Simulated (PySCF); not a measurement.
Gas-phase reaction: AlH + Cl₂ + NH₃ ⇌ AlCl₂NH₂ + H₂

Energies from PySCF, thermal terms from the rigid-rotor harmonic-oscillator model, ideal gas at 1 bar. † marks an energy on the PBE0/def2-TZVP geometry and frequencies; other levels use their own. CCSD(T) freezes the core. All species are closed-shell singlets. AlCl₂NH₂: computed as isolated molecules; such fragments, hydroxides, amides, oligomers or adducts are transient or little studied in the gas. CCSD(T) isn't extrapolated to the basis-set limit; its ΔH°(298 K) is -695.4 kJ in def2-SVP and -690.6 kJ in def2-TZVPP. The harmonic model lacks anharmonicity and excited electronic states, which grow with temperature; levels with a mode under 35 cm⁻¹ are left out.

| level | ΔE electronic, kJ | ΔH°(298 K), kJ | ΔS°(298 K), J/K | ΔG°(600 K), kJ |
|---|---|---|---|---|
| CCSD(T)/def2-SVP† | -693 | -695 | -150 | -608 |
| HF/def2-TZVP† | -691 | -693 | -150 | -605 |
| PBE/def2-SVP | -682 | -683 | -149 | -596 |
| PBE0/def2-QZVP† | -677 | -679 | -150 | -592 |
| PBE0/def2-SVP† | -706 | -708 | -150 | -620 |
| PBE0/def2-TZVP | -680 | -682 | -150 | -594 |
| ωB97X-V/def2-TZVP† | -700 | -703 | -150 | -615 |
ΔH° is lowest at PBE0/def2-SVP† and highest at PBE0/def2-QZVP†. No reference value is set beside these.
